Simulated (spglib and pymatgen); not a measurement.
HfSn in P2₁3

Space group P2₁3 (No. 198); a = 5.668 Å, b = 5.668 Å, c = 5.668 Å, α = 90.00°, β = 90.00°, γ = 90.00°

```
atom  site  symmetry       x       y       z
----  ----  --------  ------  ------  ------
Hf      4a       .3.  0.1429  0.1429  0.1429
Sn      4a       .3.  0.8436  0.8436  0.8436
```

### Question
Describe the stacking of atomic layers parallel to (111) and the surface mesh of an ideal cut.

### Answer
Surface mesh 8.016 Å × 8.016 Å, angle 120.0°, area 55.64 Å². The stacking repeats (up to a lateral shift) every 3.272 Å. Layers (atoms within 0.1 Å grouped), per mesh:

```
layer  height (Å)  atoms  gap to next (Å)
-----  ----------  -----  ---------------
1            0.00    Hf3             0.98
2            0.98    Sn3             0.89
3            1.87     Hf             0.33
4            2.21     Sn             1.07
```

Coordinates from mp-21328 of the Materials Project (computed, not measured). (spglib and pymatgen; tolerance 0.01 Å.)
